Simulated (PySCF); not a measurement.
PySCF input file for Ga(F)2(Me)(OH2) (CH₅F₂GaO), SMILES O.[CH3][Ga]([F])[F] (of its parts, which are bonded in the computed structure), neutral, multiplicity 1, HF/def2-TZVP. The structure is a stationary point at B3LYP-D3(BJ)/def2-SVP. The structure was generated by enumeration; whether it is a known compound was not checked.

```python
import numpy as np
from pyscf import gto, scf, dft, lo
from pyscf.data import radii
from pyscf.prop.polarizability import rks as pol

mol = gto.M(
    atom='''
    Ga    0.18937366    0.13497093   -0.00000000
    F    -0.62183967    0.77650020   -1.45446371
    F    -0.62183967    0.77650022    1.45446370
    C     2.02727580   -0.51362234    0.00000001
    H     2.21471290   -1.12088443   -0.89726928
    H     2.21471290   -1.12088441    0.89726928
    H     2.72128724    0.34003150   -0.00000001
    O    -1.29807748   -1.38001293    0.00000001
    H    -1.80360871   -1.06876383   -0.77351776
    H    -1.80360871   -1.06876382    0.77351778
    ''',
    basis='def2-TZVP',
    charge=0,
    spin=0,
    symmetry=True,
    max_memory=1600,
    verbose=4,
)
mf = scf.RHF(mol).density_fit(auxbasis='def2-universal-jkfit')
mf.conv_tol = 1e-10
mf.max_cycle = 100
mf.kernel()
mf.analyze()

# [left out here: the lines that compute and print the populations, bond orders and multipoles]
```

Log of the run:

```
PySCF version 2.14.0

[INPUT] verbose = 4
[INPUT] num. atoms = 10
[INPUT] num. electrons = 68
[INPUT] charge = 0
[INPUT] spin (= nelec alpha-beta = 2S) = 0
[INPUT] symmetry True subgroup None
[INPUT] Mole.unit = angstrom
[INPUT] Symbol           X                Y                Z      unit          X                Y                Z       unit  Magmom
[INPUT]  1 Ga     0.189373660000   0.134970930000   0.000000000000 AA    0.357864352607   0.255058092478   0.000000000000 Bohr   0.0
[INPUT]  2 F     -0.621839670000   0.776500200000  -1.454463710000 AA   -1.175106669690   1.467372713670  -2.748538070019 Bohr   0.0
[INPUT]  3 F     -0.621839670000   0.776500220000   1.454463700000 AA   -1.175106669690   1.467372751465   2.748538051122 Bohr   0.0
[INPUT]  4 C      2.027275800000  -0.513622340000   0.000000010000 AA    3.830996040959  -0.970605554058   0.000000018897 Bohr   0.0
[INPUT]  5 H      2.214712900000  -1.120884430000  -0.897269280000 AA    4.185200825541  -2.118164589989  -1.695593199186 Bohr   0.0
[INPUT]  6 H      2.214712900000  -1.120884410000   0.897269280000 AA    4.185200825541  -2.118164552195   1.695593199186 Bohr   0.0
[INPUT]  7 H      2.721287240000   0.340031500000  -0.000000010000 AA    5.142487589874   0.642566408725  -0.000000018897 Bohr   0.0
[INPUT]  8 O     -1.298077480000  -1.380012930000   0.000000010000 AA   -2.453010925666  -2.607846486059   0.000000018897 Bohr   0.0
[INPUT]  9 H     -1.803608710000  -1.068763830000  -0.773517760000 AA   -3.408326497780  -2.019670930541  -1.461736718887 Bohr   0.0
[INPUT] 10 H     -1.803608710000  -1.068763820000   0.773517780000 AA   -3.408326497780  -2.019670911644   1.461736756682 Bohr   0.0

nuclear repulsion = 417.40676037564
point group symmetry = Cs
symmetry origin: [-5.55801784e-10  3.89061254e-09  1.66740543e-09]
symmetry axis x: [1.00000000e+00 7.85416131e-11 3.60476726e-10]
symmetry axis y: [ 7.85416107e-11 -1.00000000e+00  6.67067920e-09]
[...]
MO #159 (A' #98), energy= 4.72994146800458 occ= 0
MO #160 (A" #62), energy= 4.86922243058823 occ= 0
MO #161 (A' #99), energy= 4.89216358815495 occ= 0
MO #162 (A' #100), energy= 5.48474583727774 occ= 0
MO #163 (A' #101), energy= 5.63379032131718 occ= 0
MO #164 (A' #102), energy= 5.79504411905383 occ= 0
MO #165 (A" #63), energy= 5.80669719541164 occ= 0
MO #166 (A" #64), energy= 5.83111256072201 occ= 0
MO #167 (A' #103), energy= 6.19261187991392 occ= 0
MO #168 (A" #65), energy= 6.40007652794688 occ= 0
MO #169 (A' #104), energy= 6.73736225408162 occ= 0
MO #170 (A' #105), energy= 6.92044539907148 occ= 0
MO #171 (A" #66), energy= 6.96500159821608 occ= 0
MO #172 (A' #106), energy= 7.01057678753843 occ= 0
MO #173 (A' #107), energy= 7.39115235439585 occ= 0
MO #174 (A" #67), energy= 7.42545683686934 occ= 0
MO #175 (A" #68), energy= 7.45193850503021 occ= 0
MO #176 (A" #69), energy= 7.45899336100953 occ= 0
MO #177 (A' #108), energy= 7.46268671070663 occ= 0
MO #178 (A' #109), energy= 7.46505973097419 occ= 0
MO #179 (A" #70), energy= 7.46527961621213 occ= 0
MO #180 (A" #71), energy= 7.47597685286628 occ= 0
MO #181 (A' #110), energy= 7.48124756328368 occ= 0
MO #182 (A' #111), energy= 7.484904740747 occ= 0
MO #183 (A" #72), energy= 7.49609200947659 occ= 0
MO #184 (A' #112), energy= 7.49827830782202 occ= 0
MO #185 (A' #113), energy= 7.50149478784572 occ= 0
MO #186 (A" #73), energy= 7.52219533364769 occ= 0
MO #187 (A' #114), energy= 7.55135739408078 occ= 0
MO #188 (A" #74), energy= 7.55475090345525 occ= 0
MO #189 (A" #75), energy= 8.95360221294069 occ= 0
MO #190 (A" #76), energy= 8.97408794252179 occ= 0
MO #191 (A' #115), energy= 8.99853641031902 occ= 0
MO #192 (A' #116), energy= 9.0041435237734 occ= 0
MO #193 (A' #117), energy= 9.17427480483609 occ= 0
MO #194 (A' #118), energy= 9.21886265182015 occ= 0
MO #195 (A" #77), energy= 9.23675704146807 occ= 0
MO #196 (A" #78), energy= 9.28241197333347 occ= 0
MO #197 (A' #119), energy= 9.48295218822028 occ= 0
MO #198 (A" #79), energy= 9.50772124593664 occ= 0
MO #199 (A' #120), energy= 23.2580877133064 occ= 0
MO #200 (A' #121), energy= 44.9581528266887 occ= 0
MO #201 (A" #80), energy= 58.7046248181708 occ= 0
MO #202 (A' #122), energy= 58.7708169116225 occ= 0
 ** Mulliken pop on meta-lowdin orthogonal AOs  **
 ** Mulliken pop  **
pop of  0 Ga 1s           1.99997
pop of  0 Ga 2s           1.99971
pop of  0 Ga 3s           1.99497
pop of  0 Ga 4s           0.69720
pop of  0 Ga 5s           0.00524
pop of  0 Ga 6s           0.00088
pop of  0 Ga 2px          1.99998
pop of  0 Ga 2py          1.99998
pop of  0 Ga 2pz          1.99998
pop of  0 Ga 3px          1.99984
pop of  0 Ga 3py          1.99978
pop of  0 Ga 3pz          1.99982
pop of  0 Ga 4px          0.45455
pop of  0 Ga 4py          0.24185
pop of  0 Ga 4pz          0.27591
pop of  0 Ga 5px          0.00869
pop of  0 Ga 5py          0.00554
pop of  0 Ga 5pz          0.01092
pop of  0 Ga 6px          0.00028
pop of  0 Ga 6py          0.00030
pop of  0 Ga 6pz          0.00031
pop of  0 Ga 3dxy         1.99918
pop of  0 Ga 3dyz         1.99947
pop of  0 Ga 3dz^2        1.99947
pop of  0 Ga 3dxz         1.99929
pop of  0 Ga 3dx2-y2      1.99940
pop of  0 Ga 4dxy         0.00298
pop of  0 Ga 4dyz         0.00265
pop of  0 Ga 4dz^2        0.00453
pop of  0 Ga 4dxz         0.00284
pop of  0 Ga 4dx2-y2      0.00193
pop of  0 Ga 5dxy         0.00151
pop of  0 Ga 5dyz         0.00143
pop of  0 Ga 5dz^2        0.00186
pop of  0 Ga 5dxz         0.00105
pop of  0 Ga 5dx2-y2      0.00100
pop of  0 Ga 6dxy         0.00067
pop of  0 Ga 6dyz         0.00069
pop of  0 Ga 6dz^2        0.00036
pop of  0 Ga 6dxz         0.00094
pop of  0 Ga 6dx2-y2      0.00016
pop of  0 Ga 4f-3         0.00088
pop of  0 Ga 4f-2         0.00072
pop of  0 Ga 4f-1         0.00107
pop of  0 Ga 4f+0         0.00167
pop of  0 Ga 4f+1         0.00109
pop of  0 Ga 4f+2         0.00130
pop of  0 Ga 4f+3         0.00053
pop of  1 F 1s            1.99999
pop of  1 F 2s            1.86347
pop of  1 F 3s            0.00116
pop of  1 F 4s            0.00033
pop of  1 F 5s            0.00002
pop of  1 F 2px           1.92690
pop of  1 F 2py           1.93860
pop of  1 F 2pz           1.87651
pop of  1 F 3px           0.00286
pop of  1 F 3py           0.00217
pop of  1 F 3pz           0.00154
pop of  1 F 4px           0.00106
pop of  1 F 4py           0.00098
pop of  1 F 4pz           0.00141
pop of  1 F 3dxy          0.00038
pop of  1 F 3dyz          0.00101
pop of  1 F 3dz^2         0.00112
pop of  1 F 3dxz          0.00120
pop of  1 F 3dx2-y2       0.00031
pop of  1 F 4dxy          0.00006
pop of  1 F 4dyz          0.00015
pop of  1 F 4dz^2         0.00016
pop of  1 F 4dxz          0.00019
pop of  1 F 4dx2-y2       0.00004
pop of  1 F 4f-3          0.00000
pop of  1 F 4f-2          0.00002
pop of  1 F 4f-1          0.00002
pop of  1 F 4f+0          0.00001
pop of  1 F 4f+1          0.00003
pop of  1 F 4f+2          0.00001
pop of  1 F 4f+3          0.00000
pop of  2 F 1s            1.99999
pop of  2 F 2s            1.86347
pop of  2 F 3s            0.00116
pop of  2 F 4s            0.00033
pop of  2 F 5s            0.00002
pop of  2 F 2px           1.92690
pop of  2 F 2py           1.93860
pop of  2 F 2pz           1.87651
pop of  2 F 3px           0.00286
pop of  2 F 3py           0.00217
pop of  2 F 3pz           0.00154
pop of  2 F 4px           0.00106
pop of  2 F 4py           0.00098
pop of  2 F 4pz           0.00141
pop of  2 F 3dxy          0.00038
pop of  2 F 3dyz          0.00101
pop of  2 F 3dz^2         0.00112
pop of  2 F 3dxz          0.00120
pop of  2 F 3dx2-y2       0.00031
pop of  2 F 4dxy          0.00006
pop of  2 F 4dyz          0.00015
pop of  2 F 4dz^2         0.00016
pop of  2 F 4dxz          0.00019
pop of  2 F 4dx2-y2       0.00004
pop of  2 F 4f-3          0.00000
pop of  2 F 4f-2          0.00002
pop of  2 F 4f-1          0.00002
pop of  2 F 4f+0          0.00001
pop of  2 F 4f+1          0.00003
pop of  2 F 4f+2          0.00001
pop of  2 F 4f+3          0.00000
pop of  3 C 1s            1.99999
pop of  3 C 2s            1.07170
pop of  3 C 3s            0.00132
pop of  3 C 4s            0.00336
pop of  3 C 5s            0.00022
pop of  3 C 2px           1.23584
pop of  3 C 2py           1.12390
pop of  3 C 2pz           1.11133
pop of  3 C 3px           0.00208
pop of  3 C 3py           0.00094
pop of  3 C 3pz           0.00099
pop of  3 C 4px           0.00075
pop of  3 C 4py           0.00039
pop of  3 C 4pz           0.00038
pop of  3 C 3dxy          0.00108
pop of  3 C 3dyz          0.00206
pop of  3 C 3dz^2         0.00189
pop of  3 C 3dxz          0.00006
pop of  3 C 3dx2-y2       0.00088
pop of  3 C 4dxy          0.00039
pop of  3 C 4dyz          0.00026
pop of  3 C 4dz^2         0.00012
pop of  3 C 4dxz          0.00022
pop of  3 C 4dx2-y2       0.00012
pop of  3 C 4f-3          0.00024
pop of  3 C 4f-2          0.00000
pop of  3 C 4f-1          0.00134
pop of  3 C 4f+0          0.00000
pop of  3 C 4f+1          0.00006
pop of  3 C 4f+2          0.00000
pop of  3 C 4f+3          0.00039
pop of  4 H 1s            0.87564
pop of  4 H 2s            0.00383
pop of  4 H 3s            0.00170
pop of  4 H 2px           0.00016
pop of  4 H 2py           0.00036
pop of  4 H 2pz           0.00074
pop of  5 H 1s            0.87564
pop of  5 H 2s            0.00383
pop of  5 H 3s            0.00170
pop of  5 H 2px           0.00016
pop of  5 H 2py           0.00036
pop of  5 H 2pz           0.00074
pop of  6 H 1s            0.87369
pop of  6 H 2s            0.00390
pop of  6 H 3s            0.00169
pop of  6 H 2px           0.00064
pop of  6 H 2py           0.00063
pop of  6 H 2pz           0.00000
pop of  7 O 1s            1.99999
pop of  7 O 2s            1.61689
pop of  7 O 3s            0.00152
pop of  7 O 4s            0.00104
pop of  7 O 5s            0.00005
pop of  7 O 2px           1.67429
pop of  7 O 2py           1.89051
pop of  7 O 2pz           1.39091
pop of  7 O 3px           0.00167
pop of  7 O 3py           0.00204
pop of  7 O 3pz           0.00439
pop of  7 O 4px           0.00175
pop of  7 O 4py           0.00164
pop of  7 O 4pz           0.00125
pop of  7 O 3dxy          0.00296
pop of  7 O 3dyz          0.00292
pop of  7 O 3dz^2         0.00066
pop of  7 O 3dxz          0.00384
pop of  7 O 3dx2-y2       0.00164
pop of  7 O 4dxy          0.00015
pop of  7 O 4dyz          0.00012
pop of  7 O 4dz^2         0.00004
pop of  7 O 4dxz          0.00005
pop of  7 O 4dx2-y2       0.00008
pop of  7 O 4f-3          0.00009
pop of  7 O 4f-2          0.00008
pop of  7 O 4f-1          0.00021
pop of  7 O 4f+0          0.00005
pop of  7 O 4f+1          0.00047
pop of  7 O 4f+2          0.00004
pop of  7 O 4f+3          0.00002
pop of  8 H 1s            0.59522
pop of  8 H 2s            0.00734
pop of  8 H 3s            0.00585
pop of  8 H 2px           0.00082
pop of  8 H 2py           0.00121
pop of  8 H 2pz           0.00114
pop of  9 H 1s            0.59522
pop of  9 H 2s            0.00734
pop of  9 H 3s            0.00585
pop of  9 H 2px           0.00082
pop of  9 H 2py           0.00121
pop of  9 H 2pz           0.00114
 [note: PySCF takes these on meta-Lowdin orbitals]
 ** Mulliken atomic charges  **
charge of    0Ga =      1.27567
charge of    1F =     -0.62171
charge of    2F =     -0.62171
charge of    3C =     -0.56231
charge of    4H =      0.11757
charge of    5H =      0.11757
charge of    6H =      0.11945
charge of    7O =     -0.60136
charge of    8H =      0.38841
charge of    9H =      0.38841
Dipole moment(X, Y, Z, Debye): -0.29360, -2.74320, -0.00000
Mulliken charges [ 1.1326 -0.5503 -0.5503 -0.6228  0.1372  0.1372  0.1382 -0.6305  0.4044
  0.4044] spin [0. 0. 0. 0. 0. 0. 0. 0. 0. 0.]
lowdin charges [ 0.2104 -0.2344 -0.2344 -0.4776  0.1282  0.1282  0.1297 -0.0794  0.2146
  0.2146] spin [0. 0. 0. 0. 0. 0. 0. 0. 0. 0.]
meta_lowdin charges [ 1.2757 -0.6217 -0.6217 -0.5623  0.1176  0.1176  0.1194 -0.6014  0.3884
  0.3884] spin [0. 0. 0. 0. 0. 0. 0. 0. 0. 0.]
IAO charges [ 1.4102 -0.6418 -0.6418 -0.7338  0.1454  0.1454  0.1471 -0.6422  0.4058
  0.4058] spin [0. 0. 0. 0. 0. 0. 0. 0. 0. 0.]
bond order Ga1-F2: Mayer 0.760, Wiberg (Lowdin) 1.311
bond order Ga1-F3: Mayer 0.760, Wiberg (Lowdin) 1.311
bond order Ga1-C4: Mayer 1.006, Wiberg (Lowdin) 1.152
bond order C4-H5: Mayer 0.955, Wiberg (Lowdin) 0.908
bond order C4-H6: Mayer 0.955, Wiberg (Lowdin) 0.908
bond order C4-H7: Mayer 0.955, Wiberg (Lowdin) 0.906
bond order Ga1-O8: Mayer 0.316, Wiberg (Lowdin) 0.620
bond order O8-H9: Mayer 0.835, Wiberg (Lowdin) 1.000
bond order O8-H10: Mayer 0.835, Wiberg (Lowdin) 1.000
dipole / D [-0.2936 -2.7432 -0.    ] traceless quadrupole (Buckingham) / D A [[10.0144  8.0407 -0.    ]
 [ 8.0407 -2.0517  0.    ]
 [-0.      0.     -7.9626]]
ESP charges [ 1.3433 -0.5923 -0.5923 -0.891   0.1947  0.1947  0.1953 -0.7348  0.4412
  0.4412]
Isotropic polarizability 38.1101173425
Polarizability anisotropy 7.74758448859
```

Self-consistency was reached.
